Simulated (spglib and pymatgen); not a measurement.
Space group Imm2 (No. 44); a = 5.4164 Å, b = 5.4425 Å, c = 9.3645 Å, α = β = γ = 90.00°

```
atom  site  symmetry       x       y       z
----  ----  --------  ------  ------  ------
Ti      2b       mm2  0.5000  0.0000  0.2807
Fe      2b       mm2  0.0000  0.5000  0.2666
Bi      2a       mm2  0.0000  0.0000  0.4740
Pb      2a       mm2  0.0000  0.0000  0.0086
O       8e         1  0.2456  0.2445  0.3345
O       2b       mm2  0.5000  0.0000  0.0930
O       2b       mm2  0.0000  0.5000  0.0694
```

In the conventional cell, repeated periodically, the O atom at (0.0000, 0.5000, 0.0694) of the first cell is removed; no atom relaxes.

Question: Give the symmetry of the changed crystal and its independent sites.

Answer: Orthorhombic, point group mm2 (order 4, from 4), Pearson symbol oP19. Sites in one of the equivalent settings:

Space group Pmm2 (No. 25); a = 5.4164 Å, b = 5.4425 Å, c = 9.3645 Å, α = 90.00°, β = 90.00°, γ = 90.00°

| atom | site | symmetry | x | y | z |
|---|---|---|---|---|---|
| Ti | 1c | mm2 | 0.5000 | 0.0000 | 0.2807 |
| Fe | 1b | mm2 | 0.0000 | 0.5000 | 0.2666 |
| Bi | 1a | mm2 | 0.0000 | 0.0000 | 0.4740 |
| Pb | 1a | mm2 | 0.0000 | 0.0000 | 0.0086 |
| O | 4i | 1 | 0.2456 | 0.2445 | 0.3345 |
| O | 1c | mm2 | 0.5000 | 0.0000 | 0.0930 |
| Ti | 1b | mm2 | 0.0000 | 0.5000 | 0.7807 |
| Fe | 1c | mm2 | 0.5000 | 0.0000 | 0.7667 |
| Bi | 1d | mm2 | 0.5000 | 0.5000 | 0.9740 |
| Pb | 1d | mm2 | 0.5000 | 0.5000 | 0.5086 |
| O | 4i | 1 | 0.2544 | 0.2555 | 0.8345 |
| O | 1b | mm2 | 0.0000 | 0.5000 | 0.5930 |
| O | 1c | mm2 | 0.5000 | 0.0000 | 0.5694 |

Coordinates from mp-1216981 of the Materials Project (computed, not measured). Analysis: spglib and pymatgen, 0.01 Å.
